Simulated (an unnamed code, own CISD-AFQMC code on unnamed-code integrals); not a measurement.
H2Si, SMILES `[SiH2]` (excited triplet) (charge 0, multiplicity 3). This triplet is an excited state, 0.89 eV above the relaxed singlet at the level composite: frozen-core CCSD(T) with HF/cc-pV5Z and the correlation energy extrapolated as X^-3 from cc-pVQZ and cc-pV5Z, plus full CI minus CCSD(T) in cc-pVDZ // PBE0-D3(BJ)/def2-TZVP (unnamed code).

Cartesian coordinates (Å):
```xyz
3

Si    -0.0018     0.5047     0.0000
H     -1.2775    -0.2570     0.0000
H      1.2793    -0.2477     0.0000
```
Charge 0, spin multiplicity 3.

Frozen-core correlation energies in cc-pVDZ at a geometry from PBE0-D3(BJ)/def2-TZVP, on an HF energy of -290.01152 Ha (<S^2> = 2.01). Wave-function levels are from the unnamed code, the walk from an own CISD-AFQMC code on the unnamed code integrals (time step 0.005/Ha, trial state from CCSD amplitudes, largest double 0.04).

| level | correlation energy (mHa) |
|---|---|
| MP2 | -72.4 |
| CCSD | -94.4 |
| CCSD(T) | -96.2 |
| CCSDTQ | -96.9 |

Q: What correlation energy does phaseless AFQMC give, and where does it lie among these levels?

A: -96.8 ± 0.1 mHa (one standard error). AFQMC minus each level: MP2 -24.3 mHa, CCSD -2.4 mHa, CCSD(T) -0.5 mHa, CCSDTQ +0.1 mHa.
